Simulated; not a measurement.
# Transmission past a defect: armchair graphene nanoribbon (N = 4, H edges), OH placed on top of one C, part 2 of 5

Aim: how much does this defect scatter, and at which energies?

DFT PBE, plane waves, PAW; relaxation of a wire's period (the session's first sound run).

So far. Step 2 (Relaxation of atoms and period): The cell's length comes to 4.324 Å with spin left out.

## Step 3: The perfect wire

This step: DFT PBE, plane waves, PAW; channels and complex bands of a perfect wire.

At the relaxed period the Bloch states of the perfect wire are found at each energy: those that move forward count the open channels, and those that decay describe how a disturbance dies away inside the wire itself. An energy step of 0.05 eV is too coarse for the program's thermal average, and saves time.

File input.yaml:

```yaml
crystal:
  lattice:
    - [12.543, 0.0, 0.0]
    - [0.0, 7.0, 0.0]
    - [0.0, 0.0, 4.3239214408]
  atoms:
    - { symbol: C, position: [0.354757898, 0.5, 0.008257472] }
    - { symbol: C, position: [0.548978842, 0.5, 0.999325095] }
    - { symbol: C, position: [0.354757898, 0.5, 0.325075861] }
    - { symbol: C, position: [0.548978842, 0.5, 0.334008238] }
    - { symbol: H, position: [0.721727157, 0.5, 0.389700584] }
    - { symbol: H, position: [0.27823797, 0.5, 0.44363275] }
    - { symbol: C, position: [0.450986285, 0.5, 0.499325095] }
    - { symbol: C, position: [0.645207229, 0.5, 0.508257472] }
    - { symbol: C, position: [0.450986285, 0.5, 0.834008238] }
    - { symbol: C, position: [0.645207229, 0.5, 0.825075861] }
    - { symbol: H, position: [0.27823797, 0.5, 0.889700584] }
    - { symbol: H, position: [0.721727157, 0.5, 0.94363275] }
kpoints:
  mp_grid: { grid: [1, 1, 19] }
scf:
  occupations: { method: fermi_dirac, width: 0.05 }
hamiltonian:
  xc: pbe
output:
  transmission:
    e_range: [-1.5, 1.5]
    de: 0.05
    kmesh: [1, 1]
    reduced_basis: true
    leads: [[0, 0]]
basis:
  ecutwfc: "340 eV"
```

Run with:

```console
dft run input.yaml --threads 8 --pin off --max-ram 16384MiB --backend cpu --events-out ev --progress --plain --runs-dir out
```

Numbers of over 12 decimals in the logs are rounded to 6 here.

Output:

```text
Warning: basis.ecutwfc = 340 eV is below the records' recommended 420 eV, and the density's cutoff is lower with it unless basis.ecutrho_ratio is high enough to keep the records' density cutoff: compare with a run at a higher cutoff
[...]
Crystal: 12 atoms, lattice volume = 379.645 Å³
Basis set: ecut = 340 eV, 5417 PW (Γ)
Bands: 30, of which v1, the nominal top of the filled ones, is band 18 counted from 1 (17 counted from 0)
Symmetry: 8 space group operations
[...]
k-points: 10 of 19
[...]
SCF iter   1: F=—  HF=-2070.469370 eV  |F-HF|=—  |Δ(HF+E_count)|=         —  Δρ=2.83e-3  dr2=4.79e-2  ethr=1.77e-3  ⟨swp⟩=6.4  Hψ=1631  notcnv=0  defer=16
[...]
SCF iter   6: F=-2070.464839 eV  HF=-2070.464839 eV  |F-HF|=1.64e-8  |Δ(HF+E_count)|=   1.94e-6  Δρ=3.74e-6  dr2=3.16e-8  ethr=2.78e-10  ⟨swp⟩=13.5  Hψ=1790  notcnv=0
SCF 1 converged in 6 iterations: F = -2070.464839 eV  dr2 = 3.16e-8
[...]
transmission: 5 of 30 steps passed
transmission: 10 of 30 steps passed
[...]
transmission: 30 of 30 steps passed
SCF converged after 6 iterations
Free energy (F): -2070.464839 eV
[...]
Internal energy: -2070.464839 eV  (E = F + TS)
E sigma→0 (E₀):  -2070.464839 eV
Fermi energy:    -1.614360 eV
[...]
--- Band table (eV; the first three rows and the last of 10) ---
  k-point 0: bands = [... 14 lower, -5.7490, -5.0872, -3.0160, -2.8574, -0.3943, -0.2800, 1.1237, 1.7328, ... 8 higher]
  k-point 1: bands = [... 14 lower, -5.7583, -5.1234, -3.1399, -2.8863, -0.2695, -0.2586, 1.1445, 1.7549, ... 8 higher]
  k-point 2: bands = [... 14 lower, -5.7964, -5.2282, -3.4511, -2.9710, -0.2353, 0.0881, 1.2070, 1.8203, ... 8 higher]
  k-point 9: bands = [... 14 lower, -6.7426, -6.4083, -4.7454, -4.5047, 0.9105, 1.1977, 2.8373, 3.1873, ... 8 higher]
--- Transmission ---
  basis      : 625 plane waves across, 5 finite elements along
  points     : 1, standing for a mesh of 1 x 1
  energies   : 61 from -1.500000 to 1.500000 eV about the Fermi level, 0.050000 eV apart; the leads are filled to 0.000000 eV, and channels, transmission and decay are at 0.000000 eV
  crystal 0  : C8H4, at the sites [0, 0], period 4.3239 Å: whole cells are its period
    offset         : up to 0.0000 Å between an atom of the period and one for which it stands
    channels       : 0.000000e0 a spin
    conductance    : none, the energies end too early or step too widely for 300 K: set another output.transmission.e_range or a lower de, or, where they end at an eighth of basis.ecutwfc, a higher one
    slowest decay  : 0.1662 /Å at (0.0000, 0.0000)
```

The job ended after 16 s (8 threads of Arm Neoverse V1, shared host; peak memory 1.2 GiB; 93 s of CPU time).

In the SCF lines HF is the Harris–Foulkes energy and dr2 the Hartree energy of the density residual, in eV; the loop may stop once dr2 is under the threshold and the program's other checks hold. Hψ counts applications of the Hamiltonian.

This step gave:

```yaml
channels_at_the_energy_nearest_the_fermi_level_one_spin: 0
slowest_decay_in_the_lead_at_the_energy_nearest_the_fermi_level: 0.1662 Å⁻¹
band_gap: 2.463 eV
```

Table of open channels of the lead, one spin by energy, zero at the Fermi level:

```tsv
energy (eV)	open channels of the lead, one spin
-1.50	2
-1.40	1
-1.30	1
-1.20	0
-1.10	0
-1.00	0
-0.90	0
-0.80	0
-0.65	0
-0.55	0
-0.45	0
-0.35	0
-0.25	0
-0.15	0
-0.05	0
0.00	0
0.05	0
0.15	0
0.25	0
0.35	0
0.45	0
0.55	0
0.65	0
0.80	0
0.90	0
1.00	0
1.10	0
1.20	0
1.30	1
1.40	2
1.50	2
```

The slowest values at each energy, most degenerate partners merged, listed up to 1.5 1/Å. The Im kz of the slowest decaying states by energy, zero at the Fermi level:

```tsv
energy (eV)	decay 1 (Å⁻¹)	decay 2 (Å⁻¹)	decay 3 (Å⁻¹)	decay 4 (Å⁻¹)
-1.400	0.0250	0.466	0.484	0.556
-1.200	0.0936	0.102	0.478	0.492
-1.000	0.124	0.223	0.489	0.498
-0.800	0.143	0.297	0.497	0.504
-0.600	0.156	0.358	0.505	0.509
-0.400	0.164	0.418	0.511	0.513
-0.200	0.167	0.514	0.516	0.516
0.000	0.166	0.504	0.518	0.520
0.200	0.162	0.490	0.520	0.523
0.400	0.153	0.471	0.522	0.525
0.600	0.140	0.448	0.522	0.525
0.800	0.120	0.417	0.522	0.525
1.000	0.0893	0.377	0.521	0.523
1.200	0.0198	0.314	0.520	0.520
1.400	0.420	0.516	0.518	0.563
```

By hand: a barrier of this wire, of length L, would pass T ∝ exp(−2κL) at this energy; with κ = 0.166 Å⁻¹ one decade takes ln 10 / (2κ) = 6.93 Å.

At the computed energy nearest the Fermi level there are 0 channels a spin; the gap is 2.46 eV.

(Continued in part 3 of 5.)

[Logs are printed without paths, hosts, clocks, repeated set-up lines and the standing remarks that a program may print on its own settings, such as how far it seeks lower states.]

[Hosts, paths, dates, database ids (printed as entryN), source tags and the programs' standing remarks are cut or masked in the printed files.]
